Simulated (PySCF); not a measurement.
Job for PySCF: R-B3LYP/6-31G* on C5H12 (SMILES CCC(C)C), a point of a torsion scan.

```python
from pyscf import gto, scf, dft, mp
from pyscf.data.elements import chemcore

mol = gto.M(
    atom='''
    C     1.62730606    0.80994777    0.06031756
    C     0.72211313    0.20886146    1.13021149
    C    -0.60211704   -0.37808123    0.61042158
    C    -0.43638773   -1.13833066   -0.70340387
    C    -1.64834061    0.72318482    0.43302120
    H     2.48997837    1.27752289    0.53071017
    H     1.98830442    0.04635690   -0.62245647
    H     1.10363413    1.57138740   -0.51325763
    H     0.49342628    0.97005608    1.87879676
    H     1.28050377   -0.58453565    1.63521245
    H    -0.97340442   -1.07605967    1.36939971
    H    -0.18804246   -0.46011649   -1.51468753
    H    -1.36460284   -1.64575874   -0.95839398
    H     0.34773914   -1.88817380   -0.62018741
    H    -1.30795318    1.46091274   -0.29010510
    H    -1.83947934    1.22982973    1.37663740
    H    -2.58600482    0.30365185    0.07471716
    ''',
    basis='6-31g*',
    cart=True,
    charge=0, spin=0, verbose=3, max_memory=1800)
mf = dft.RKS(mol, xc='b3lyp')
mf.conv_tol = 1e-8
mf.max_cycle = 100
mf.kernel()
if not mf.converged:
    mf = mf.newton().run(mf.mo_coeff, mf.mo_occ)
```

### Question
What total energy does the run end on?

### Answer
-197.7667 hartree.
